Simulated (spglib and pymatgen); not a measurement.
Space group P-3m1 (No. 164); a = 3.7574 Å, b = 3.7574 Å, c = 5.6278 Å, α = 90.00°, β = 90.00°, γ = 120.00°

```
atom  site  symmetry       x       y       z
----  ----  --------  ------  ------  ------
Co      1a      -3m.  0.0000  0.0000  0.0000
Te      2d       3m.  0.3333  0.6667  0.2354
```

Problem. Decompose the zone-centre vibrations into irreducible representations and say which are IR or Raman active.

Solution. Point group -3m, 3 atoms in the primitive cell, 9 modes. Γ = A1g + Eg + 2A2u + 2Eu. Acoustic: A2u + Eu. IR active: A2u + Eu. Raman active: A1g + Eg. Silent: none. (Labels as in phonopy's character tables, standard setting.)

Problem. State what symmetry allows for the dielectric, piezoelectric and elastic tensors.

Solution. Point group: -3m
Centre of inversion: yes
Chiral (Sohncke) group: no
Spontaneous polarisation: forbidden
Dielectric tensor: 2 independent; non-zero ε11, ε22, ε33
Piezoelectric tensor: all zero
Elastic tensor: 6 independent; non-zero C11, C12, C13, C14, C22, C23, C24, C33, C44, C55, C56, C66

(Cartesian frame: a along x, b in the xy plane; Voigt indices.)

Structure: Materials Project mp-1009641, relaxed with DFT. Analysis: spglib and pymatgen, 0.01 Å.
